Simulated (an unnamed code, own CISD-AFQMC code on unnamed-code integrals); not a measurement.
Si2, SMILES `[Si]=[Si]` (lower triplet) (charge 0, multiplicity 3). The linear singlet lies higher and needs more than one determinant, so no gap is given.

Z-matrix (Å, degrees):
```
Si
Si 1 2.2685
```
Charge 0, spin multiplicity 3.

Frozen-core correlation energies in cc-pVDZ at a geometry from B3LYP-D3(BJ)/def2-TZVP, on an HF energy of -577.75960 Ha (<S^2> = 2.01). Wave-function levels are from the unnamed code, the walk from an own CISD-AFQMC code on the unnamed code integrals (time step 0.005/Ha, trial state from CCSD amplitudes, largest double 0.10).

| level | correlation energy (mHa) |
|---|---|
| MP2 | -127.8 |
| CCSD | -160.3 |
| CCSD(T) | -167.6 |
| CCSDTQ | -169.9 |

Task: What correlation energy does phaseless AFQMC give, and where does it lie among these levels?

Result: -168.1 ± 0.3 mHa (one standard error). AFQMC minus each level: MP2 -40.3 mHa, CCSD -7.8 mHa, CCSD(T) -0.5 mHa, CCSDTQ +1.8 mHa.
